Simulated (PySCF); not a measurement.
Gas-phase reaction: 3 AlF2 + 2 AlCl3 → 2 AlF3 + 3 AlCl2

Energies from PySCF, thermal terms from the rigid-rotor harmonic-oscillator model, ideal gas at 1 bar. Table values come from the NASA 1993 polynomials. After a fit of one offset per element over all species, the range-separated, M06-2X, PBE0/def2-QZVP and CCSD(T)/def2-TZVPP enthalpies, where run, lie to one side of the table for AlF2 (+60 kJ/mol), AlCl2 (+44 kJ/mol): a fault of the table's entry, another state or a shared error of the levels is possible; this was not checked at source. † marks an energy on the PBE0/def2-TZVP geometry and frequencies. CCSD(T) freezes the core. Open shells (unrestricted): AlF2 (multiplicity 2), AlCl2 (multiplicity 2); the rest are closed-shell singlets. CCSD(T) isn't extrapolated to the basis-set limit. The table's entry may be an old estimate for AlF2, AlCl3, AlF3, AlCl2 (not checked at source).

ωB97X-V/def2-TZVP† gives ΔH°(298 K) = -0.4 kJ.

Task: What does CCSD(T)/def2-TZVPP† give, and where does the table lie?

Result: CCSD(T)/def2-TZVPP†: -11.4 kJ. Table: -6.8 kJ.
